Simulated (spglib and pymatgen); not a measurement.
Space group P4/n, origin choice 1 (No. 85); a = 8.5709 Å, b = 8.5709 Å, c = 12.7525 Å, α = 90.00°, β = 90.00°, γ = 90.00°

| atom | site | symmetry | x | y | z |
|---|---|---|---|---|---|
| Tl | 8g | 1 | 0.3263 | 0.3776 | 0.0977 |
| Tl | 8g | 1 | 0.1216 | 0.1739 | 0.5973 |
| Tl | 2c | 4.. | 0.5000 | 0.0000 | 0.2107 |
| Tl | 2c | 4.. | 0.0000 | 0.5000 | 0.2887 |
| Se | 8g | 1 | 0.1600 | 0.1666 | 0.2512 |
| Se | 2c | 4.. | 0.5000 | 0.0000 | 0.4794 |
| Se | 2c | 4.. | 0.0000 | 0.5000 | 0.0243 |

### Question
Generate every atomic position in the conventional cell.

### Answer
32 atoms, in fractional coordinates:

| atom | x | y | z |
|---|---|---|---|
| Tl | 0.1224 | 0.8263 | 0.0977 |
| Tl | 0.1737 | 0.1224 | 0.9023 |
| Tl | 0.3263 | 0.3776 | 0.0977 |
| Tl | 0.3776 | 0.6737 | 0.9023 |
| Tl | 0.6224 | 0.3263 | 0.9023 |
| Tl | 0.6737 | 0.6224 | 0.0977 |
| Tl | 0.8263 | 0.8776 | 0.9023 |
| Tl | 0.8776 | 0.1737 | 0.0977 |
| Tl | 0.1216 | 0.1739 | 0.5973 |
| Tl | 0.1739 | 0.8784 | 0.4027 |
| Tl | 0.3261 | 0.6216 | 0.5973 |
| Tl | 0.3784 | 0.3261 | 0.4027 |
| Tl | 0.6216 | 0.6739 | 0.4027 |
| Tl | 0.6739 | 0.3784 | 0.5973 |
| Tl | 0.8261 | 0.1216 | 0.4027 |
| Tl | 0.8784 | 0.8261 | 0.5973 |
| Tl | 0.0000 | 0.5000 | 0.7893 |
| Tl | 0.5000 | 0.0000 | 0.2107 |
| Tl | 0.0000 | 0.5000 | 0.2887 |
| Tl | 0.5000 | 0.0000 | 0.7113 |
| Se | 0.1600 | 0.1666 | 0.2512 |
| Se | 0.1666 | 0.8400 | 0.7488 |
| Se | 0.3334 | 0.6600 | 0.2512 |
| Se | 0.3400 | 0.3334 | 0.7488 |
| Se | 0.6600 | 0.6666 | 0.7488 |
| Se | 0.6666 | 0.3400 | 0.2512 |
| Se | 0.8334 | 0.1600 | 0.7488 |
| Se | 0.8400 | 0.8334 | 0.2512 |
| Se | 0.0000 | 0.5000 | 0.5206 |
| Se | 0.5000 | 0.0000 | 0.4794 |
| Se | 0.0000 | 0.5000 | 0.0243 |
| Se | 0.5000 | 0.0000 | 0.9757 |

Coordinates from mp-568380 of the Materials Project (computed, not measured). Analysis: spglib and pymatgen, 0.01 Å.
